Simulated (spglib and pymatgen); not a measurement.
## La₈Ni₄O₁₇ in C2

```cif
data_La16Ni8O34
_chemical_formula_sum 'La16 Ni8 O34'
_space_group_name_H-M_alt 'C2'
_space_group_IT_number 5
_space_group_name_Hall 'C 2y'
_cell_length_a 11.14199
_cell_length_b 10.96653
_cell_length_c 6.93246
_cell_angle_alpha 90.000
_cell_angle_beta 113.981
_cell_angle_gamma 90.000
loop_
_space_group_symop_operation_xyz
  'x, y, z'
  '-x, y, -z'
  'x+1/2, y+1/2, z'
  '-x+1/2, y+1/2, -z'
loop_
_atom_site_label
_atom_site_type_symbol
_atom_site_symmetry_multiplicity
_atom_site_Wyckoff_symbol
_atom_site_fract_x
_atom_site_fract_y
_atom_site_fract_z
_atom_site_occupancy
La1 La 4 c 0.07300 0.74850 0.28720 1
La2 La 4 c 0.07800 0.24390 0.28120 1
La3 La 4 c 0.18180 0.49810 0.72330 1
La4 La 4 c 0.31910 0.48850 0.29160 1
Ni1 Ni 2 a 0.00000 0.99910 0.00000 1
Ni2 Ni 2 a 0.00000 0.49630 0.00000 1
Ni3 Ni 4 c 0.25230 0.74390 0.00810 1
O1 O 4 c 0.37870 0.36830 0.02260 1
O2 O 4 c 0.30330 0.21710 0.33810 1
O3 O 4 c 0.08580 0.49640 0.34220 1
O4 O 4 c 0.17490 0.25630 0.64770 1
O5 O 4 c 0.37680 0.12360 0.00970 1
O6 O 4 c 0.38350 0.62010 0.05480 1
O7 O 2 b 0.50000 0.37260 0.50000 1
O8 O 4 c 0.12900 0.36850 0.00750 1
O9 O 4 c 0.12100 0.01590 0.32860 1
```

Question: Decompose the zone-centre vibrations into irreducible representations and say which are IR or Raman active.

Answer: Point group 2, 29 atoms in the primitive cell, 87 modes. Γ = 42A + 45B. Acoustic: A + 2B. IR active: 41A + 43B. Raman active: 41A + 43B. Silent: none. (Labels as in phonopy's character tables, standard setting.)

Coordinates from mp-556203 of the Materials Project (computed, not measured). (spglib and pymatgen; tolerance 0.01 Å.)
